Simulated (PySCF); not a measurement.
Gas-phase reaction: 3 InH + 2 CH2F2 + C3H4 (propyne) = 3 InCH3 + 2 CHF2

Computed with PySCF (xtb for GFN2) and rigid-rotor harmonic-oscillator thermochemistry at 1 bar. † marks an energy on the PBE0/def2-TZVP geometry and frequencies; other levels use their own. CCSD(T) freezes the core. Open shells (unrestricted): CHF2 (multiplicity 2); the rest are closed-shell singlets. GFN2 has no spin-polarisation term. In: scalar-relativistic def2 core potential, no spin-orbit coupling. InH, InCH3, CHF2: computed as isolated molecules; such fragments, hydroxides, amides, oligomers or adducts are transient or little studied in the gas. CCSD(T) isn't extrapolated to the basis-set limit; its ΔH°(298 K) is 106.2 kJ in def2-SVP and 84.4 kJ in def2-TZVPP. The harmonic model lacks anharmonicity and excited electronic states, which grow with temperature; levels with a mode under 35 cm⁻¹ are left out.

ΔH° and ΔS° at 298 K: CCSD(T)/def2-SVP† 106 kJ, -73 J/K; CCSD(T)/def2-TZVPP† 84 kJ, -73 J/K; GFN2-xTB 382 kJ, -66 J/K; HF/def2-TZVP† 57 kJ, -73 J/K.

Problem. With the heat capacities included, give log10 K (1 bar) at 500, 600, 1200, 1800, 2500 K from CCSD(T)/def2-SVP†, CCSD(T)/def2-TZVPP†, GFN2-xTB, HF/def2-TZVP†.

Solution. 
```tsv
T (K)	CCSD(T)/def2-SVP†	CCSD(T)/def2-TZVPP†	GFN2-xTB	HF/def2-TZVP†
500	-14.9	-12.6	-43.4	-9.7
600	-13.0	-11.1	-36.7	-8.7
1200	-8.3	-7.3	-20.1	-6.1
1800	-6.7	-6.1	-14.5	-5.3
2500	-5.8	-5.4	-11.5	-4.8
```
